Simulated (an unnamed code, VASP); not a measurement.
# AlWS4 in two plane-wave programs

Wanted: the spread between two codes on one cell, functional and k mesh. The cell is invented: As first built, before any earlier steps moved the atoms or strained the cell (in the runner's words): S for O in the AlWO4 structure of space group Cmmm. It may not be a known or stable phase. The two relaxations start from unlike cells of this crystal (the structure described is the unnamed code's start), so only their ends are compared.

Program: the unnamed code. Level of theory: plane waves, with VASP 6.6.1 beside it; PBEsol. Results are calculated unless marked as measured.

### 1. The starting structure

It takes space group Cmmm (No. 65, orthorhombic). The conventional cell has a = 7.236 Å, b = 7.579 Å, c = 3.219 Å, α = 90.00°, β = 90.00°, γ = 90.00°. Nearest to Al lie 6 S at 2.16 Å. Nearest to W lie 6 S at 2.18 to 2.29 Å. Nearest to S lie 2 Al at 2.16 Å and 1 W at 2.18 Å. Nearest to S lie 1 Al at 2.16 Å and 2 W at 2.29 Å. It derives from AlWO4. As first built, before any earlier steps moved the atoms or strained the cell (in the runner's words): S for O in the AlWO4 structure of space group Cmmm. Farther neighbours and most contacts between anions are not listed.

### 2. The unnamed code: relaxation of cell and atoms, PBEsol

The unnamed code runs on its default PAW (the set named soft_2) files.

The relaxed volume is the usual yardstick between codes: in a stiff, nearly cubic crystal its relative difference is about their pressure difference at one cell divided by the bulk modulus.

The input, input.yaml:

```yaml
crystal:
  lattice:
    - [3.6181495773, -3.7892514766, 0.0]
    - [3.6181495773, 3.7892514766, 0.0]
    - [0.0, 0.0, 3.2193773285]
  atoms:
    - { symbol: Al, position: [0.5, 0.5, 0.0] }
    - { symbol: W, position: [0.0, 0.0, 0.5] }
    - { symbol: S, position: [0.30170365, 0.30170365, 0.5] }
    - { symbol: S, position: [0.69829635, 0.69829635, 0.5] }
    - { symbol: S, position: [0.78470739, 0.21529261, 0.0] }
    - { symbol: S, position: [0.21529261, 0.78470739, 0.0] }
kpoints:
  mp_grid: { grid: [4, 4, 6] }
scf:
  occupations: { method: gaussian, width: 0.03 }
hamiltonian:
  xc: pbesol
output:
  forces: true
  stress: true
relax:
  f_tol: 0.02
  max_steps: 60
  cell: {}
```

Run with:

```sh
$ dft run input.yaml --threads 2 --pin off --max-ram 4096MiB --backend cpu --events-out ev --progress --plain --runs-dir out
```

Numbers of over 12 decimals in the logs are rounded to 6 here.

Log:

```text
Engine: dft, x86_64-unknown-linux-gnu
Pseudopotentials: kind: paw
Pseudopotential: Al, paw, valence charge 3, recommended cutoff 420 eV (normal), Al.paw
Pseudopotential: W, paw, valence charge 14, recommended cutoff 420 eV (normal), W.paw
Pseudopotential: S, paw, valence charge 6, recommended cutoff 420 eV (normal), S.paw
Functional definition: PBEsol
  exchange = pbesol_x
  correlation = pbesol_c
Crystal: 6 atoms, lattice volume = 88.276 Å³
Basis set: ecut = 420 eV, 1739 PW (Γ), exchange–correlation on 72×72×48 points (8 copies of the dense FFT grid, shifted against one another)
Bands: 27, of which v1, the nominal top of the filled ones, is band 21 counted from 1 (20 counted from 0)
Symmetry: 8 space group operations
Space group: Cmmm (ITA 65), of the structure as read, at distance tolerance 4.5e-5 Å
k-points: 28 of 96
Non-local potential: Al, projectors of the file, l = 0: 2, l = 1: 2, l = 2: 1
Non-local potential: W, projectors of the file, l = 0: 3, l = 1: 2, l = 2: 2, l = 3: 1
Non-local potential: S, projectors of the file, l = 0: 2, l = 1: 2, l = 2: 2
PAW form: soft (Blöchl's): semilocal exchange-correlation on the pseudo side does not see the compensation charge
PAW frozen core: Al, regenerated for the run's functional, and the local potential with it (the file was generated under x = pbe(κ = 0.804, μ = 0.219515), c = pbe(β = 0.066725))
PAW frozen core: W, regenerated for the run's functional, and the local potential with it (the file was generated under x = pbe(κ = 0.804, μ = 0.219515), c = pbe(β = 0.066725))
PAW frozen core: S, regenerated for the run's functional, and the local potential with it (the file was generated under x = pbe(κ = 0.804, μ = 0.219515), c = pbe(β = 0.066725))
PAW one-centre angular grid: Al, 110 points (default); XC on 64 Gauss nodes
PAW one-centre angular grid: W, 590 points (default); XC on 64 Gauss nodes
PAW one-centre angular grid: S, 110 points (default); XC on 64 Gauss nodes
Initial density: superposition of atomic densities (neutral atoms: chi_scale 0, normalization atom), corrected by the library's trained network
Initial wavefunctions: pseudopotential atomic-orbital guess
Functional: x = pbesol(κ = 0.804, μ = 0.123457), c = pbesol(β = 0.046)
SCF iter   1: F=—  HF=-14321.873003 eV  |F-HF|=—  |Δ(HF+E_count)|=         —  Δρ=7.20e-3  dr2=5.96e-2  ethr=1.77e-3  ⟨swp⟩=7.3  Hψ=4112  notcnv=0  defer=1
preconditioner: auto → Kerker (q_TF=auto, 2.401 Å⁻¹)  [metal: Δε(μ)=0.022 eV  Ē_g=9.930 eV  σ=0.030 eV  W_gap=0.39  n_scr=18 (ndim 8)  ℏωp=22.7 eV  f_vac=0.000  D(μ)=3.74/eV (n_scr^D=38)]
SCF iter   2: F=—  HF=-14321.860489 eV  |F-HF|=—  |Δ(HF+E_count)|=   1.25e-2  Δρ=4.31e-3  dr2=2.31e-2  ethr=1.45e-4  ⟨swp⟩=1.5  Hψ=1012  notcnv=0  defer=29
SCF iter   3: F=—  HF=-14321.855691 eV  |F-HF|=—  |Δ(HF+E_count)|=   4.80e-3  Δρ=8.57e-4  dr2=5.73e-4  ethr=5.63e-5  ⟨swp⟩=2.0  Hψ=1205  notcnv=0  defer=44
SCF iter   4: F=—  HF=-14321.855653 eV  |F-HF|=—  |Δ(HF+E_count)|=   3.81e-5  Δρ=2.28e-4  dr2=7.31e-5  ethr=1.40e-6  ⟨swp⟩=2.6  Hψ=1177  notcnv=0  defer=44
SCF iter   5: F=—  HF=-14321.855707 eV  |F-HF|=—  |Δ(HF+E_count)|=   5.47e-5  Δρ=1.04e-4  dr2=1.64e-5  ethr=1.78e-7  ⟨swp⟩=1.6  Hψ=952  notcnv=0  defer=44
SCF iter   6: F=—  HF=-14321.855706 eV  |F-HF|=—  |Δ(HF+E_count)|=   1.04e-6  Δρ=2.66e-5  dr2=1.07e-6  ethr=4.00e-8  ⟨swp⟩=2.5  Hψ=1162  notcnv=0  defer=44
SCF iter   7: F=-14321.855706 eV  HF=-14321.855706 eV  |F-HF|=4.03e-8  |Δ(HF+E_count)|=   6.29e-8  Δρ=6.23e-6  dr2=7.42e-8  ethr=2.44e-10  ⟨swp⟩=3.2  Hψ=3022  notcnv=0
SCF 1 converged in 7 iterations: F = -14321.855706 eV  dr2 = 7.42e-8
  greatest PAW one-centre occupation: 1.000 electrons in one spin orbital (limit 2), on the W atom at site 1 (counted from 0), in its partial waves of l = 0
relax step   1: F+E_penalty+E_count = -14321.85570613 eV  Δ(F+E_penalty+E_count) = +0.000e0 eV  max|allowed force component| = 2.880e-1 eV/Å  Δτ_max = 0.0000 Å  P = +40.349 GPa  Ω = 88.276 Å³  (7 SCF iters, dr2 threshold 1.00e-7 eV, accepted)
[...]
relax step   9: F+E_penalty+E_count = -14324.26074348 eV  Δ(F+E_penalty+E_count) = -1.146e-2 eV  max|allowed force component| = 1.463e-3 eV/Å  Δτ_max = 0.0000 Å  P = +0.126 GPa  Ω = 111.238 Å³  stress off target by 1.65e-1 GPa  SCF on the basis re-selected at this cell (its energy is not comparable with the rows above)  (6 SCF iters)
[...]
relax step  10: F+E_penalty+E_count = -14324.26081224 eV  Δ(F+E_penalty+E_count) = -6.876e-5 eV  max|allowed force component| = 6.304e-4 eV/Å  Δτ_max = 0.0011 Å  P = +0.003 GPa  Ω = 111.399 Å³  energy of the carried Pulay correction = -2.080e-5 eV  (6 SCF iters, dr2 threshold 6.82e-8 eV, accepted)
[...]
relax step  11: F+E_penalty+E_count = -14324.26083059 eV  Δ(F+E_penalty+E_count) = -1.835e-5 eV  max|allowed force component| = 6.318e-4 eV/Å  Δτ_max = 0.0000 Å  P = +0.003 GPa  Ω = 111.399 Å³  stress off target by 5.90e-3 GPa  SCF on the basis re-selected at this cell (its energy is not comparable with the rows above)  (8 SCF iters)
basis re-selected at this cell: Δ(F+E_penalty+E_count) = -1.835e-5 eV, ΔP = -0.000 GPa vs the last step (what re-selecting the basis moved, of the pressure what is left beyond the Pulay correction that the steps carried, after the strain that the cell walked since its last selection, with what the two solves' SCF thresholds leave and, on support functions, any second-order correction that the steps lacked; it is no m [...]
SCF converged after 8 iterations
Free energy (F): -14324.260831 eV
Harris-Foulkes:  -14324.260831 eV  (|F-HF|=3.64e-12)
Internal energy: -14324.259974 eV  (E = F + TS)
E sigma→0 (E₀):  -14324.260402 eV
Entropy (-TS):   -0.000857 eV (-0.143 meV/atom)
Fermi energy:    8.583810 eV
--- Per-component energies (eV) ---
  E_band       = -232.233039
  E_kinetic    = 903.821336
  E_local      = -1976.246833  (includes V_loc(G=0)·N_el)
  E_nonlocal   = 126.493299
  E_hartree    = 741.104981
  E_xc         = -689.644668
  E_vxc        = -618.056219  (∫ρ·V_xc dr)
  E_paw        = -11227.267006  (= ΣΔE_a)
  E_vpaw       = -150.454519  (= ΣTr[D̂ρ^β])
  E_aug_tail   = -0.000064  (compensation charges beyond the density's cutoff)
  E_ewald      = -2203.009747
  E_core_change = 0.488728  (= ΣΔE_core)
  E_smearing   = -0.000857  (= −TS)
  E_closure    = 0.000000  (closes the sum)
  Σ components = -14324.260831   (vs F -14324.260831, Δ=0.00e0)
--- Forces (eV/Å), atoms counted from 1 ---
  atom   1  Al    -0.00000000     0.00000000     0.00000000
  atom   2  W     -0.00000000     0.00000000     0.00000000
  atom   3  S      0.00063184    -0.00000000    -0.00000000
  atom   4  S     -0.00063184     0.00000000     0.00000000
  atom   5  S      0.00000000     0.00004240     0.00000000
  atom   6  S     -0.00000000    -0.00004240    -0.00000000
  max |Σ_I F_I| component: 1.39e-17 eV/Å
--- Stress (GPa, compression-positive) ---
        0.003917      -0.000000      -0.000000
       -0.000000       0.005901      -0.000000
       -0.000000      -0.000000      -0.000817
  P = ⅓ Tr σ = 0.0030 GPa (0.030 kbar)
--- Relaxed structure (9 steps of the walk, 9 accepted, 2 SCFs on fresh bases) ---
  F+E_penalty+E_count = -14324.26083059 eV   max|allowed force component| = 6.318e-4 eV/Å   (the final SCF, on the basis selected at the relaxed cell)
  cell:  # Å, volume = 111.3990 Å³
    - [3.947766, -4.177770, 0]
    - [3.947766, 4.177770, 0]
    - [0, 0, 3.377189]
  atoms:
    - { symbol: Al, position: [0.5, 0.5, 0] }
    - { symbol: W, position: [1.1625438745948546e-19, 0, 0.5] }
    - { symbol: S, position: [0.301187, 0.301187, 0.5] }
    - { symbol: S, position: [0.698813, 0.698813, 0.5] }
    - { symbol: S, position: [0.799182, 0.200818, 0] }
    - { symbol: S, position: [0.200818, 0.799182, 0] }
```

Wall time 7.5 s (2 threads of AMD EPYC 9R45 (Zen 5), shared host); peak memory 0.48 GiB.

### 3. VASP: relaxation of cell and atoms, PBEsol

Its own start cell and the same functional, mesh and smearing now go to VASP, with its own data sets.

Lines of VASP's logs that name or quote its potential files are left out.

The input, INCAR:

```
SYSTEM = AlWS4
PREC = Accurate
ENCUT = 600
EDIFF = 1E-07
NELM = 120
ISMEAR = 0
SIGMA = 0.03
LREAL = .FALSE.
ALGO = Normal
GGA = PS
NBANDS = 22
LASPH = .TRUE.
LORBIT = 11
LWAVE = .FALSE.
LCHARG = .FALSE.
ISIF = 3
IBRION = 2
NSW = 80
EDIFFG = -0.005
GGA_COMPAT = .FALSE.
NELMIN = 4
KPAR = 2
```

The input, POSCAR:

```
AlWS4
1.0
    3.9473563863     -4.1780773528      0.0000000000
    3.9473563863      4.1780773528      0.0000000000
    0.0000000000      0.0000000000      3.3728468203
Al W S
1 1 4
Direct
    0.5000000000      0.5000000000      0.0000000000
    0.0000000000      0.0000000000      0.5000001553
    0.3011618446      0.3011618446      0.5000001553
    0.6988380172      0.6988380172      0.5000001553
    0.7991415666      0.2008584334      0.0000000000
    0.2008584334      0.7991415666      0.0000000000
```

The input, KPOINTS:

```
Automatic mesh
0
Gamma
4 4 6
0 0 0
```

Potentials, in the order of the species: Al, W and S (PBE family, release 64).

Run with:

```sh
$ mpirun -np 2 vasp_std
```

Log:

```text
[banner, memory and clock lines left out]
running    2 mpi-ranks, on    1 nodes
 distrk:  each k-point on    1 cores,    2 groups
 distr:  one band on    1 cores,    1 groups

 POSCAR found type information on POSCAR AlW S
 POSCAR found :  3 types and       6 ions
|                                                                             |
|               ----> ADVICE to this user running VASP <----                  |
|                                                                             |
|     You enforced a specific xc type in the INCAR file but a different       |
|     [... a line on the potential file left out ...]
|     I HOPE YOU KNOW WHAT YOU ARE DOING!                                     |
|                                                                             |

 LDA part: xc-table for (Slater+PW92), standard interpolation
 POSCAR, INCAR and KPOINTS ok, starting setup
 FFT: planning ... GRIDC
 FFT: planning ... GRID_SOFT
 FFT: planning ... GRID
 WAVECAR not read
 entering main loop
       N       E                     dE             d eps       ncg     rms          rms(c)
DAV:   1     0.166370694466E+03    0.16637E+03   -0.15090E+04  1232   0.143E+03
DAV:   2    -0.278529685593E+02   -0.19422E+03   -0.18547E+03  1652   0.262E+02
DAV:   3    -0.416835203874E+02   -0.13831E+02   -0.13561E+02  1592   0.683E+01
DAV:   4    -0.419939264441E+02   -0.31041E+00   -0.30926E+00  1572   0.122E+01
DAV:   5    -0.420020038583E+02   -0.80774E-02   -0.80736E-02  1598   0.186E+00    0.268E+01
DAV:   6    -0.397098387853E+02    0.22922E+01   -0.11603E+01  1714   0.200E+01    0.121E+01
DAV:   7    -0.392382008768E+02    0.47164E+00   -0.46579E+00  1716   0.162E+01    0.105E+01
DAV:   8    -0.389664345756E+02    0.27177E+00   -0.54880E-01  1638   0.578E+00    0.648E-01
DAV:   9    -0.389679164634E+02   -0.14819E-02   -0.63296E-02  1442   0.177E+00    0.598E-01
DAV:  10    -0.389674286558E+02    0.48781E-03   -0.33263E-03  1548   0.332E-01    0.371E-01
DAV:  11    -0.389673176594E+02    0.11100E-03   -0.53210E-04  1568   0.160E-01    0.180E-01
DAV:  12    -0.389672815178E+02    0.36142E-04   -0.28242E-04  1520   0.998E-02    0.440E-02
DAV:  13    -0.389672782718E+02    0.32460E-05   -0.54387E-05  1556   0.424E-02    0.253E-02
DAV:  14    -0.389672791243E+02   -0.85251E-06   -0.62451E-06  1480   0.140E-02    0.173E-02
DAV:  15    -0.389672798136E+02   -0.68928E-06   -0.10762E-06  1646   0.602E-03    0.984E-03
DAV:  16    -0.389672794530E+02    0.36056E-06   -0.68912E-07  1572   0.553E-03    0.327E-03
DAV:  17    -0.389672794710E+02   -0.17942E-07   -0.17872E-07   782   0.241E-03
   1 F= -.38967279E+02 E0= -.38966960E+02  d E =-.389673E+02
 curvature:   0.00 expect dE= 0.000E+00 dE for cont linesearch  0.000E+00
 trial: gam= 0.00000 g(F)=  0.777E-07 g(S)=  0.182E-04 ort = 0.000E+00 (trialstep = 0.100E+01)
 search vector abs. value=  0.183E-04
 bond charge predicted
       N       E                     dE             d eps       ncg     rms          rms(c)
DAV:   1    -0.389673176931E+02   -0.38240E-04   -0.10077E-03  1400   0.174E-01    0.572E-02
DAV:   2    -0.389672877302E+02    0.29963E-04   -0.60291E-05  1382   0.407E-02    0.310E-02
DAV:   3    -0.389672802270E+02    0.75031E-05   -0.25764E-05  1462   0.269E-02    0.789E-03
DAV:   4    -0.389672793870E+02    0.84003E-06   -0.25821E-06  1458   0.122E-02    0.782E-03
DAV:   5    -0.389672788417E+02    0.54526E-06   -0.32566E-07  1292   0.383E-03    0.478E-03
DAV:   6    -0.389672782927E+02    0.54903E-06   -0.84059E-08   742   0.193E-03    0.696E-04
DAV:   7    -0.389672782234E+02    0.69311E-07   -0.29637E-08   706   0.133E-03
   2 F= -.38967278E+02 E0= -.38966956E+02  d E =0.124759E-05
 trial-energy change:    0.000001  1 .order   -0.000000   -0.000018    0.000018
 step:   0.4461(harm=  0.5055)  dis= 0.00002  next Energy=   -38.967283 (dE=-0.394E-05)
 bond charge predicted
       N       E                     dE             d eps       ncg     rms          rms(c)
DAV:   1    -0.389672941258E+02   -0.15833E-04   -0.31074E-04  1406   0.965E-02    0.317E-02
DAV:   2    -0.389672845605E+02    0.95653E-05   -0.18609E-05  1358   0.227E-02    0.171E-02
DAV:   3    -0.389672828239E+02    0.17366E-05   -0.78901E-06  1456   0.149E-02    0.429E-03
DAV:   4    -0.389672828385E+02   -0.14546E-07   -0.78801E-07  1414   0.675E-03
   3 F= -.38967283E+02 E0= -.38966962E+02  d E =-.336747E-05
 curvature:  -0.25 expect dE=-0.489E-06 dE for cont linesearch -0.526E-08
 trial: gam= 0.07359 g(F)=  0.148E-05 g(S)=  0.487E-06 ort = 0.621E-06 (trialstep = 0.889E+00)
 search vector abs. value=  0.215E-05
 reached required accuracy - stopping structural energy minimisation
```

[end of part 1 of 2]

[Lines on the potential files, build, host, timing and source positions are cut from VASP's logs without a mark.]

[Logs are printed without paths, hosts, clocks, repeated set-up lines and the standing remarks that a program may print on its own settings, such as how far it seeks lower states.]

[Hosts, paths, dates, database ids (printed as entryN), source tags and the programs' standing remarks are cut or masked in the printed files.]

[VASP runs that did not converge can be left out without a line of their own.]
